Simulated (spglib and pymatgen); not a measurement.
The cell below is in an arbitrary setting: basis, origin, orientation and order of atoms are not standard.

```
CELL_PARAMETERS angstrom
      4.44159     5.46089    -4.47721
      6.12306     1.40842     2.61818
      9.74741    -5.04744     6.46269
ATOMIC_POSITIONS crystal
  Ce 0.97771 0.77728 0.83871
  Ce 0.10803 0.40760 0.70839
  Ce 0.84739 0.14696 0.96903
  Ge 0.76390 0.56347 0.05252
  Ge 0.47771 0.08899 0.33871
  Ge 0.47771 0.46557 0.33871
  Ge 0.19152 0.99109 0.62490
  Li 0.30727 0.41752 0.50915
  Li 0.64815 0.13704 0.16827
  Li 0.64815 0.75840 0.16827
  Li 0.30727 0.79616 0.50915
```

Task: Reduce this cell to its standard setting and name the space group.

Result: Orthorhombic, point group mmm, Pearson symbol oI22; the primitive cell holds 11 atoms. Sites, in one of the equivalent choices of origin:

Space group Immm (No. 71); a = 4.4855 Å, b = 6.8066 Å, c = 14.5578 Å, α = 90.00°, β = 90.00°, γ = 90.00°

```
atom  site  symmetry       x       y       z
----  ----  --------  ------  ------  ------
Li      8l       m..  0.0000  0.3107  0.3296
Ce      2a       mmm  0.0000  0.0000  0.0000
Ce      4j       mm2  0.0000  0.5000  0.1303
Ge      4h       m2m  0.0000  0.1883  0.5000
Ge      4i       mm2  0.0000  0.0000  0.2138
```

Structure: Materials Project mp-1101898, relaxed with DFT. (spglib and pymatgen; tolerance 0.01 Å.)
